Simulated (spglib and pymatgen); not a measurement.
NbCoTe₂: orthorhombic, a = 7.7951 Å, b = 15.3474 Å, c = 6.3753 Å, α = 90.00°, β = 90.00°, γ = 90.00°.

Compute d for (2 0 -1) and (012) and their interplanar angle.

d(2 0 -1) = 3.325 Å, d(012) = 3.121 Å, angle between normals 120.7°; both lie in the zone [1 -4 2].

Compute d for (0 -1 1) and (0 -1 2) and their interplanar angle.

d(0 -1 1) = 5.888 Å, d(0 -1 2) = 3.121 Å, angle between normals 10.8°; both lie in the zone [-1 0 0].

Compute d for (-1 0 2) and (0 -1 3) and their interplanar angle.

d(-1 0 2) = 2.950 Å, d(0 -1 3) = 2.105 Å, angle between normals 23.5°; both lie in the zone [231].

Coordinates from mp-5603 of the Materials Project (computed, not measured). Worked out with spglib and pymatgen to 0.01 Å.
